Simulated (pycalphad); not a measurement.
An equivalent pycalphad script:

```python
from pycalphad import Database, equilibrium, calculate, variables as v
import numpy as np
db = Database('COST507.tdb')
comps = ['AL', 'MG', 'MN', 'VA']
phases = ['AL11MN4', 'AL12MN', 'AL4MN', 'AL6MN', 'AL8MN5_D810', 'ALMGMN_T', 'ALMG_BETA', 'ALMG_EPS', 'ALMG_GAMMA', 'BCC_A2', 'CBCC_A12', 'CUB_A13', 'FCC_A1', 'HCP_A3', 'LIQUID']
eq = equilibrium(db, comps, phases, {v.X('MG'): 0.099, v.X('MN'): 0.0493, v.T: np.arange(1650, 349, -50), v.P: 101325, v.N: 1}, output=['HM', 'SM'])
```

Source of the numbers: pycalphad with the COST 507 light-alloy database (1999); pressure 1 atm. No gas phase is included, though pure Mg would boil below 1650 K. These are 1990s assessments: newer ones move some temperatures and phases. Phase fractions are per mole of atoms. Kinetics are ignored, which matters at the lower temperatures.

Results at three of the temperatures:

```
T = 1350.00 K, P = 101325 Pa, N = 1 mol of atoms
G = -77875 J/mol, H = 38785 J/mol, S = 86.41 J/(mol K)  (SER reference)
chemical potentials (J/mol): Al -72433, Mg -99330, Mn -128800
phase             fraction      x(Al)      x(Mg)      x(Mn)
LIQUID              1.0000     0.8517     0.0990     0.0493
```

```
T = 950.00 K, P = 101325 Pa, N = 1 mol of atoms
G = -45855 J/mol, H = 21526 J/mol, S = 70.93 J/(mol K)  (SER reference)
chemical potentials (J/mol): Al -40263, Mg -62146, Mn -109743
phase             fraction      x(Al)      x(Mg)      x(Mn)
LIQUID              0.7863     0.8658     0.1259     0.0083
AL4MN               0.2137     0.8000       none     0.2000
```

```
T = 500.00 K, P = 101325 Pa, N = 1 mol of atoms
G = -21439 J/mol, H = -941 J/mol, S = 41.00 J/(mol K)  (SER reference)
chemical potentials (J/mol): Al -15754, Mg -24074, Mn -114355
phase             fraction      x(Al)      x(Mg)      x(Mn)
FCC_A1              0.4547     0.9534     0.0466   1.38e-06
AL6MN               0.3451     0.8571       none     0.1429
ALMG_BETA           0.2003     0.6114     0.3886       none
```

Changes of the phase set, refined by bisection:

```
T (K)               phases above              phases below
-------  -----------------------  ------------------------
1098.6                    liquid            AL4MN + liquid
935.4             AL4MN + liquid    AL4MN + AL6MN + liquid
929.0     AL4MN + AL6MN + liquid            AL6MN + liquid
861.0             AL6MN + liquid      AL6MN + fcc + liquid
743 ± 2     AL6MN + fcc + liquid    AL6MN + ALMGMN_T + fcc
732.7     AL6MN + ALMGMN_T + fcc               AL6MN + fcc
703.5                AL6MN + fcc   AL6MN + ALMG_BETA + fcc
441 ± 4  AL6MN + ALMG_BETA + fcc  AL12MN + ALMG_BETA + fcc
```

Database names, with the compositions (at.%) that they take in these runs: AL4MN: Al 80 Mn 20; AL6MN: Al 86 Mn 14; ALMG_BETA: Al 61 Mg 39; AL12MN: Al 92 Mn 8. FCC_A1 is fcc. An entry "none" or "no" means that the model of the phase leaves that element out.
